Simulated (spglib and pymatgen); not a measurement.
```cif
data_Br4F20Sn12
_chemical_formula_sum 'Sn12 Br4 F20'
_space_group_name_H-M_alt 'P21/c'
_space_group_IT_number 14
_space_group_name_Hall '-P 2ybc'
_cell_length_a 4.25931
_cell_length_b 12.65411
_cell_length_c 13.38501
_cell_angle_alpha 90.000
_cell_angle_beta 108.331
_cell_angle_gamma 90.000
loop_
_space_group_symop_operation_xyz
  'x, y, z'
  '-x, -y, -z'
  '-x, y+1/2, -z+1/2'
  'x, -y+1/2, z+1/2'
loop_
_atom_site_label
_atom_site_type_symbol
_atom_site_symmetry_multiplicity
_atom_site_Wyckoff_symbol
_atom_site_fract_x
_atom_site_fract_y
_atom_site_fract_z
_atom_site_occupancy
Sn1 Sn 4 e 0.03180 0.37590 0.15740 1
Sn2 Sn 4 e 0.44710 0.15770 0.37210 1
Sn3 Sn 4 e 0.54050 0.10240 0.10190 1
Br1 Br 4 e 0.13520 0.62260 0.62260 1
F1 F 4 e 0.14190 0.15680 0.15800 1
F2 F 4 e 0.62710 0.48870 0.12170 1
F3 F 4 e 0.08060 0.61770 0.01260 1
F4 F 4 e 0.59240 0.27490 0.10370 1
F5 F 4 e 0.26090 0.60130 0.22550 1
```

Q: Compute the powder pattern for Mo Kα radiation (λ = 0.71073 Å).

A: Simulated powder pattern, Mo Kα, λ = 0.71073 Å (kinematic, ideal powder, no thermal factors, no anomalous dispersion; the 30 strongest lines at most, above 1 %, up to 2θ = 45°):

```tsv
2θ (°)	I/Imax (%)	hkl
10.61	7.8	(-1 1 2)
11.54	39	(-1 2 1)
11.61	8.6	(032)
12.85	73	(004)
12.90	72	(040)
13.20	100	(121)
13.24	79	(-1 2 3)
14.00	12	(-1 1 4)
16.40	11	(015)+(-1 1 5)
16.73	9.8	(-1 3 4)
17.33	8.6	(-1 2 5)+(025)
18.24	28	(044)
18.78	10	(-1 0 6)
18.80	14	(-1 5 1)+(-1 4 4)
19.08	11	(-1 5 2)
19.21	17	(-2 0 2)
20.25	12	(200)
20.30	8.9	(-2 0 4)
22.53	24	(125)+(-2 2 5)
22.60	11	(-1 2 7)
22.61	17	(161)
22.64	13	(-1 6 3)
22.86	14	(055)+(-1 5 5)
23.14	8.1	(202)
23.21	7.9	(-2 4 2)
24.08	9.6	(240)
24.12	7.8	(-2 4 4)+(-2 2 6)
25.41	9.4	(-2 1 7)+(-2 5 3)
29.17	9.1	(165)+(-3 0 2)
29.73	7.8	(-3 2 3)
```

Coordinates from mp-23452 of the Materials Project (computed, not measured). Worked out with spglib and pymatgen to 0.01 Å.
